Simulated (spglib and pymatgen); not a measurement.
Space group P-62m (No. 189); a = b = 7.091 Å, c = 3.982 Å, α = β = 90.00°, γ = 120.00°

```json
[
 {"atom": "Yb", "site": "3g", "symmetry": "m2m", "x": "0.5836", "y": "0.5836", "z": "0.5000"},
 {"atom": "Al", "site": "3f", "symmetry": "m2m", "x": "0.2351", "y": "0.2351", "z": "0.0000"},
 {"atom": "Cu", "site": "2c", "symmetry": "-6..", "x": "0.3333", "y": "0.6667", "z": "0.0000"},
 {"atom": "Cu", "site": "1b", "symmetry": "-62m", "x": "0.0000", "y": "0.0000", "z": "0.5000"}
]
```

Task: How many optical modes are there at Γ, of which symmetry, and which show in IR and Raman spectra?

Result: Point group -6m2, 9 atoms in the primitive cell, 27 modes. Γ = 2A1' + 2A2' + 7E' + A1'' + 4A2'' + 2E''. Acoustic: E' + A2''. IR active: 6E' + 3A2''. Raman active: 2A1' + 6E' + 2E''. Silent: 2A2' + A1''. (Labels as in phonopy's character tables, standard setting.)

Coordinates from mp-1078543 of the Materials Project (computed, not measured). Worked out with spglib and pymatgen to 0.01 Å.
